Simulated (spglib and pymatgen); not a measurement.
```cif
data_BrNa3O
_chemical_formula_sum 'Na3 Br1 O1'
_space_group_name_H-M_alt 'Pm-3m'
_space_group_IT_number 221
_space_group_name_Hall '-P 4 2 3'
_cell_length_a 4.53313
_cell_length_b 4.53313
_cell_length_c 4.53313
_cell_angle_alpha 90.000
_cell_angle_beta 90.000
_cell_angle_gamma 90.000
loop_
_atom_site_label
_atom_site_type_symbol
_atom_site_symmetry_multiplicity
_atom_site_Wyckoff_symbol
_atom_site_fract_x
_atom_site_fract_y
_atom_site_fract_z
_atom_site_occupancy
Na1 Na 3 c 0.00000 0.50000 0.50000 1
Br1 Br 1 a 0.00000 0.00000 0.00000 1
O1 O 1 b 0.50000 0.50000 0.50000 1
```

Task: What layers does a cut along (110) meet, and what is the surface unit cell?

Result: Surface mesh 4.533 Å × 6.411 Å, angle 90.0°, area 29.06 Å². The stacking repeats (up to a lateral shift) every 3.205 Å. Layers (atoms within 0.1 Å grouped), per mesh:

```
layer  height (Å)    atoms  gap to next (Å)
-----  ----------  -------  ---------------
1            0.00      Na2             1.60
2            1.60  Br Na O             1.60
```

Coordinates from mp-985586 of the Materials Project (computed, not measured). Worked out with spglib and pymatgen to 0.01 Å.
